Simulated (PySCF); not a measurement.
Gas-phase reaction: AlHCl₂ + 2 C₄H₆ (butadiene) + AlH(CH₃)₂ → 2 Al(CH₃)₂Cl + 2 C₃H₄ (cyclic)

Method: PySCF energies plus ideal-gas RRHO corrections (1 bar). † marks an energy on the PBE0/def2-TZVP geometry and frequencies; other levels use their own. CCSD(T) freezes the core. 6-31G* has spherical d functions here. All species are closed-shell singlets. B3LYP is the form with VWN-RPA correlation. Methyl groups turn as free rotors in AlH(CH₃)₂, Al(CH₃)₂Cl. AlHCl₂, AlH(CH₃)₂, Al(CH₃)₂Cl: computed as isolated molecules; such fragments, hydroxides, amides, oligomers or adducts are transient or little studied in the gas. CCSD(T) isn't extrapolated to the basis-set limit; its ΔH°(298 K) is 210.3 kJ in def2-SVP and 198.6 kJ in def2-TZVPP. The harmonic model lacks anharmonicity and excited electronic states, which grow with temperature; levels with a mode under 35 cm⁻¹ are left out. Internal rotation in C₄H₆ (butadiene) is treated as a harmonic vibration of one conformer, which makes the entropy rough.

ΔH° and ΔS° at 298 K: B3LYP/6-31G* 206 kJ, 23 J/K; B3LYP/def2-TZVP† 214 kJ, 23 J/K; BLYP/def2-TZVP† 224 kJ, 23 J/K; CCSD(T)/def2-SVP† 210 kJ, 23 J/K; HF/def2-TZVP† 244 kJ, 23 J/K; M06-2X/def2-TZVP† 143 kJ, 23 J/K.

Q: With the heat capacities included, give log10 K (1 bar) at 500, 600, 1200, 2000, 2500 K from B3LYP/6-31G*, B3LYP/def2-TZVP†, BLYP/def2-TZVP†, CCSD(T)/def2-SVP†, HF/def2-TZVP†, M06-2X/def2-TZVP†.

A: 
```
T (K)  B3LYP/6-31G*  B3LYP/def2-TZVP†  BLYP/def2-TZVP†  CCSD(T)/def2-SVP†  HF/def2-TZVP†  M06-2X/def2-TZVP†
-----  ------------  ----------------  ---------------  -----------------  -------------  -----------------
500           -20.4             -21.2            -22.2              -20.8          -24.3              -13.8
600           -16.8             -17.5            -18.3              -17.1          -20.0              -11.3
1200           -7.9              -8.3             -8.7               -8.1           -9.5               -5.2
2000           -4.5              -4.7             -4.9               -4.6           -5.5               -2.8
2500           -3.5              -3.6             -3.9               -3.6           -4.3               -2.2
```
